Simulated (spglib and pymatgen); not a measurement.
Dy$_{2}$CoGe$_{2}$ structure problem

```
CELL_PARAMETERS angstrom
      5.21966    -2.11443     0.00000
      5.21966     2.11443     0.00000
     -4.73024     0.00000     8.96108
ATOMIC_POSITIONS crystal
  Dy 0.81523 0.81523 0.88959
  Dy 0.18477 0.18477 0.11041
  Dy 0.99542 0.99542 0.66683
  Dy 0.00458 0.00458 0.33317
  Co 0.72830 0.72830 0.35636
  Co 0.27170 0.27170 0.64364
  Ge 0.51340 0.51340 0.87391
  Ge 0.48660 0.48660 0.12609
  Ge 0.65567 0.65567 0.56556
  Ge 0.34433 0.34433 0.43444
```

### Question
Compute the reciprocal basis b1, b2, b3 (a_i·b_j = 2π δ_ij).

### Answer
rows in 1/Å:
```
 0.6019  -1.4858   0.3177
 0.6019   1.4858   0.3177
 0.0000   0.0000   0.7012
```

Zone volume 1.254 Å⁻³.

### Question
Reduce the Γ-centred 6×6×4 Monkhorst–Pack mesh by symmetry and time reversal: how many points are left?

### Answer
47 of 144.

Coordinates from mp-1101087 of the Materials Project (computed, not measured). Worked out with spglib and pymatgen to 0.01 Å.
